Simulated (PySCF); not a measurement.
Gas-phase reaction: 3 (CH3)2Si + C3H6 (propylene) = 3 SiH3 + 3 C3H5 (allyl)

Method: PySCF energies plus ideal-gas RRHO corrections (1 bar). † marks an energy on the PBE0/def2-TZVP geometry and frequencies; other levels use their own. MP2 freezes the core. 6-31G* has spherical d functions here. Open shells (unrestricted): SiH3 (multiplicity 2), C3H5 (allyl) (multiplicity 2); the rest are closed-shell singlets. (CH3)2Si: computed as isolated molecules; such fragments, hydroxides, amides, oligomers or adducts are transient or little studied in the gas. MP2 isn't extrapolated to the basis-set limit. Warning, spin contamination: C3H5 (allyl) (HF/6-31G*, MP2/def2-TZVPP†).

ωB97M-V/def2-TZVP† gives ΔH°(298 K) = 669 kJ.

### Question
What do MP2/def2-TZVPP†, BLYP/def2-TZVP†, HF/6-31G* give?

### Answer
MP2/def2-TZVPP†: 709 kJ; BLYP/def2-TZVP†: 520 kJ; HF/6-31G*: 247 kJ. For scale, ΔH°(298 K) is 669 kJ at this level, 621 kJ at ωB97X-V/def2-TZVP†, and runs from 228 to 722 kJ over the 20 levels computed.
